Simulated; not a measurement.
Unnamed-code run on Rb2AlInF6 (Fm-3m, 10 atoms in the cell): self-consistent single point.

Method of the run: PBE0, default PAW files made with PBE (plane waves; the unnamed code).

```xyz
10
Lattice="0.0000 4.5583 4.5583 4.5583 0.0000 4.5583 4.5583 4.5583 0.0000" Properties=species:S:1:pos:R:3 pbc="T T T"
Rb     2.2792     2.2792     2.2792
Rb     6.8375     6.8375     6.8375
Al     0.0000     0.0000     0.0000
In     4.5583     4.5583     4.5583
F      4.5583     4.5583     1.8702
F      4.5583     4.5583     7.2465
F      1.8702     4.5583     4.5583
F      7.2465     4.5583     4.5583
F      4.5583     1.8702     4.5583
F      4.5583     7.2465     4.5583
```

Reference input (self-consistent single point, DFT, HSE06, plane waves, default PAW files made with PBE): basis.ecutwfc = 420 eV; kpoints.mp_grid.grid = 3 3 3; hamiltonian.xc = hse06; hamiltonian.pseudopotentials = {kind: paw} (the program's default PAW files); scf.occupations.method = gaussian; scf.occupations.width = 0.05 eV. This run's input differs from it in these lines:

Input for the unnamed code:
```diff
@@ -22,3 +22,3 @@
 hamiltonian:
-  xc: hse06
+  xc: pbe0
   pseudopotentials:
```

Output (repeated stretches shortened):

```
   [... inner SCF lines left out ...]
SCF 1 stopped early in 3 iterations: F = -17532.433877 eV  dr2 = 4.02e-4
Functional: x = 0.75 pbe(κ = 0.804, μ = 0.2195149727645171) + 0.25 exact, c = pbe(β = 0.06672455060314922)
Exchange kernel: α = 0.2500, full range, Wigner–Seitz truncation, v(0) = 10290.8741 eV·Å³, q-mesh 3×3×3, nearest image of the exchange supercell L = 19.34 Å, …
SCF 2 stopped early in 6 iterations: F = -17540.308616 eV  dr2 = 1.12e-6
hybrid outer 1: dexx = +2.901e-2 eV, tail = 3.99e-5 eV
Exchange kernel: α = 0.2500, full range, Wigner–Seitz truncation, v(0) = 10290.8741 eV·Å³, q-mesh 3×3×3, nearest image of the exchange supercell L = 19.34 Å, …
SCF 3 converged in 4 iterations: F = -17540.309194 eV  dr2 = 5.88e-9
hybrid outer 2: dexx = +7.506e-7 eV, tail = 2.89e-8 eV, Δε = 1.20e-3 eV (about 3.73e-5 eV left of the loop's levels), ΔF = 5.06e-3 eV/Å (tail 5.95e-4)
hybrid SCF converged: 2 outer / 10 inner (+3 warm-up), last move |dexx| = 7.51e-7 eV, tail = 2.89e-8 eV
Stability not checked (fock_operator)
Free energy (F): -17540.309194 eV
Frozen-core exchange: fock
Internal energy: -17540.309194 eV  (E = F + TS)
E sigma→0 (E₀):  -17540.309194 eV
Fermi energy:    5.235109 eV
--- Forces (eV/Å), atoms counted from 1 ---
  atom   1  Rb     0.00000000    -0.00000000     0.00000000
  atom   2  Rb     0.00000000     0.00000000    -0.00000000
  atom   3  Al    -0.00000000     0.00000000    -0.00000000
  atom   4  In     0.00000000    -0.00000000     0.00000000
   [... lines left out ...]
  atom  10  F      0.00000000     0.62535871     0.00000000
--- Stress (GPa, compression-positive) ---
       -3.541543      -0.000000       0.000000
        0.000000      -3.541543       0.000000
        0.000000      -0.000000      -3.541543
  P = ⅓ Tr σ = -3.5415 GPa (-35.415 kbar)
  The stress holds the Pulay correction. Without it, at fixed plane waves, as pw.x and ABINIT print it: P = -3.7333 GPa
```

The run converged, with 13 iterations in all over 3 SCF loops. Against the reference run the pressure hardly changes (-3.49 to -3.54 GPa), the largest force moves little (0.627 to 0.625 eV/Å) and the gap on the mesh goes from 5.324 to 6.065 eV.

The starting cell comes from a database of computed structures (which also holds hypothetical and non-ambient phases and stackings), without a prior relaxation at this level. Its lattice was rescaled by a random factor within 2.5 % of one. With a pressure of about -4 GPa the cell is away from its equilibrium volume at this level. The unnamed code's pressure includes its estimate of the finite-basis (Pulay) stress.

Cost on one core of a shared machine: roughly 60 s.
